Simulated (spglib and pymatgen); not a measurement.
Simulated powder pattern, Cu Kα, λ = 1.54184 Å (kinematic, ideal powder, no thermal factors, no anomalous dispersion; the 14 strongest lines at most, above 1 %, up to 2θ = 90°):

```
2θ (°)  I/Imax (%)
------  ----------
25.02           10
26.37           25
37.34           62
38.38           24
39.31          100
40.68           28
44.90           24
45.46           13
47.34           38
59.10           14
62.51           12
64.15           15
74.40           17
82.58           12
```

**Question.** To which candidate does the pattern belong?
A. TaFe4W, P-3m1 (No. 164), a = b = 4.7705 Å, c = 7.8982 Å, α = β = 90.00°, γ = 120.00°
B. Nd(FeGe)2, I4/mmm (No. 139), a = b = 4.0078 Å, c = 10.9223 Å, α = β = γ = 90.00°
C. TaFeGe, Pnma (No. 62), a = 6.2352 Å, b = 3.8408 Å, c = 7.1189 Å, α = β = γ = 90.00°
D. TaMnGe, P-62m (No. 189), a = b = 6.5628 Å, c = 3.6720 Å, α = β = 90.00°, γ = 120.00°

**Answer.** C, TaFeGe, Pnma (No. 62), a = 6.2352 Å, b = 3.8408 Å, c = 7.1189 Å, α = β = γ = 90.00°

Other candidates: Nd(FeGe)2, DFT-relaxed, Materials Project mp-20785; TaMnGe, DFT-relaxed, Materials Project mp-1079643; TaFe4W, DFT-relaxed, Materials Project mp-1217935.

Coordinates from mp-1103196 of the Materials Project (computed, not measured). (spglib and pymatgen; tolerance 0.01 Å.)
